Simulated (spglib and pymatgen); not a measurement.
Simulated powder pattern, Fe Kα, λ = 1.93735 Å (kinematic, ideal powder, no thermal factors, no anomalous dispersion; the 14 strongest lines at most, above 1 %, up to 2θ = 90°):

```
2θ (°)  I/Imax (%)
------  ----------
24.24          3.1
28.06          100
40.10           27
47.41          1.9
49.66          1.2
58.01           25
65.65           36
72.86           11
86.58           15
```

### Question
Pick the candidate that matches the pattern.
A. ZrMnF6, Fm-3m (No. 225), a = b = c = 8.2284 Å, α = β = γ = 90.00°
B. ZrNiF6, Fm-3m (No. 225), a = b = c = 7.9911 Å, α = β = γ = 90.00°
C. Zr6NiBi2, P-62m (No. 189), a = b = 7.8928 Å, c = 3.7019 Å, α = β = 90.00°, γ = 120.00°
D. MgZrF6, Fm-3m (No. 225), a = b = c = 7.9760 Å, α = β = γ = 90.00°

### Answer
B, ZrNiF6, Fm-3m (No. 225), a = b = c = 7.9911 Å, α = β = γ = 90.00°

Other candidates: ZrMnF6, DFT-relaxed, Materials Project mp-1206098; Zr6NiBi2, DFT-relaxed, Materials Project mp-1205899; MgZrF6, DFT-relaxed, Materials Project mp-1025460.

The structure is the DFT-relaxed one (GGA, GGA+U or r2SCAN) of Materials Project entry mp-1206530. By spglib and pymatgen, symprec 0.01 Å.
